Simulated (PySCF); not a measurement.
CH₅AlAsFO. Atoms are numbered in the order given.

```xyz
10

Al    -0.1817     0.5696    -0.3861
As     0.5497    -0.8007     1.4645
H     -0.5803    -1.7934     1.1810
H     -0.3112     0.0154     2.4319
F     -0.2700     2.2298    -0.2315
O     -0.5123    -0.1413    -1.8789
C     -0.8926     0.1801    -3.1867
H     -0.1360    -0.1803    -3.9063
H     -1.8507    -0.3077    -3.4405
H     -1.0148     1.2683    -3.3394
```

The structure is a stationary point at B3LYP-D3(BJ)/def2-SVP. The structure was generated by enumeration; whether it is a known compound was not checked. The values are those of a single conformer.

All values below come from B3LYP-D3(BJ)/def2-SVP (PySCF 2.14.0).

Frequencies are harmonic and unscaled.

```
mode  ν (cm⁻¹)  IR (km/mol)  Raman (Å⁴/amu)  depolarisation   moving atoms (share of kinetic energy)
----  --------  -----------  --------------  --------------  ---------------------------------------
1           63          0.0             0.1            0.75                                   H 96 %
2           69          0.2             0.4            0.75           H 58 %, C 14 %, As 9 %, Al 8 %
3           82          5.1             0.5            0.75                   H 52 %, C 22 %, F 12 %
4           93          0.9             0.2            0.71          O 40 %, H 23 %, C 19 %, Al 12 %
5          128          9.6             1.1            0.74  F 43 %, O 16 %, C 13 %, H 12 %, Al 10 %
6          211         19.1             2.6            0.25         As 29 %, O 28 %, F 19 %, Al 13 %
7          223         43.2             4.9            0.31           Al 45 %, O 23 %, F 15 %, H 9 %
8          361         43.0            12.6            0.10         Al 38 %, O 28 %, F 20 %, As 10 %
9          532          7.1             1.2            0.75                                   H 89 %
10         583          1.8             7.7            0.75                                   H 95 %
11         711         69.6             5.6            0.26          Al 44 %, C 21 %, O 16 %, F 12 %
12         877        107.9             1.3            0.50                          Al 48 %, F 44 %
13         990         21.9            37.4            0.75                                   H 99 %
14        1180         61.2             3.2            0.71                   H 67 %, C 22 %, O 11 %
15        1186          0.6             0.8            0.74                           H 77 %, C 19 %
16        1241        408.3             2.1            0.12                   O 55 %, C 30 %, H 10 %
17        1475          1.7            22.4            0.75                                   H 97 %
18        1477          2.3            25.5            0.72                                   H 96 %
19        1484         23.3            12.0            0.63                           H 88 %, C 10 %
20        2172         64.2           184.6            0.12                                   H 99 %
21        2185         81.7           129.7            0.75                                   H 99 %
22        2988        108.7           175.9            0.00                                   H 98 %
23        3063         43.2            97.7            0.67                           H 90 %, C 10 %
24        3068         40.1           123.7            0.75                           H 90 %, C 10 %
```
